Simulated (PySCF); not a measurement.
Gas-phase reaction: CCl4 + 2 SiCl3 + 5 SiF2 ⇌ 5 SiCl2F2 + Si2C

Computed with PySCF and rigid-rotor harmonic-oscillator thermochemistry at 1 bar. † marks an energy on the PBE0/def2-TZVP geometry and frequencies. MP2 freezes the core. Open shells (unrestricted): SiCl3 (multiplicity 2); the rest are closed-shell singlets. B3LYP is the form with VWN-RPA correlation. MP2 isn't extrapolated to the basis-set limit.

B3LYP/def2-TZVP† gives ΔH°(298 K) = -1098 kJ.

**Question.** What do MP2/def2-SVP†, ωB97X-V/def2-TZVP†, HF/def2-TZVP† give?

**Answer.** MP2/def2-SVP†: -1223 kJ; ωB97X-V/def2-TZVP†: -1184 kJ; HF/def2-TZVP†: -1212 kJ. For scale, ΔH°(298 K) is -1098 kJ at this level, -1157 kJ at ωB97M-V/def2-TZVP†, and runs from -1269 to -747 kJ over the 20 levels computed.
